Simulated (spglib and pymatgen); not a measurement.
Space group Pnma (No. 62); a = 7.082 Å, b = 9.662 Å, c = 6.588 Å, α = 90.00°, β = 90.00°, γ = 90.00°

```json
[
 {"atom": "Ca", "site": "4c", "symmetry": ".m.", "x": "0.0928", "y": "0.2500", "z": "0.0334"},
 {"atom": "Zr", "site": "4b", "symmetry": "-1", "x": "0.0000", "y": "0.0000", "z": "0.5000"},
 {"atom": "S", "site": "8d", "symmetry": "1", "x": "0.3094", "y": "0.0641", "z": "0.3166"},
 {"atom": "S", "site": "4c", "symmetry": ".m.", "x": "0.0345", "y": "0.7500", "z": "0.3746"}
]
```

In the conventional cell, repeated periodically, the Ca atom at (0.0928, 0.2500, 0.0334) of the first cell is replaced by Sc; no atom relaxes.

Problem. Give the symmetry of the changed crystal and its independent sites.

Solution. Monoclinic, point group m (order 2, from 8), Pearson symbol mP20. Sites in one of the equivalent settings:

Space group Pm (No. 6); a = 6.588 Å, b = 9.662 Å, c = 7.082 Å, α = 90.00°, β = 90.00°, γ = 90.00°

```tsv
atom	site	symmetry	x	y	z
Sc	1b	m	0.0334	0.5000	0.0928
Ca	1a	m	0.9666	0.0000	0.9072
Ca	1a	m	0.5334	0.0000	0.4072
Ca	1b	m	0.4666	0.5000	0.5928
Zr	2c	1	0.5000	0.2500	0.0000
Zr	2c	1	0.0000	0.2500	0.5000
S	2c	1	0.8166	0.1859	0.1906
S	2c	1	0.1834	0.3141	0.8094
S	2c	1	0.3166	0.3141	0.3094
S	2c	1	0.6834	0.1859	0.6906
S	1b	m	0.6254	0.5000	0.9655
S	1a	m	0.3746	0.0000	0.0345
S	1a	m	0.1254	0.0000	0.5345
S	1b	m	0.8746	0.5000	0.4655
```

Coordinates from mp-7781 of the Materials Project (computed, not measured). Worked out with spglib and pymatgen to 0.01 Å.
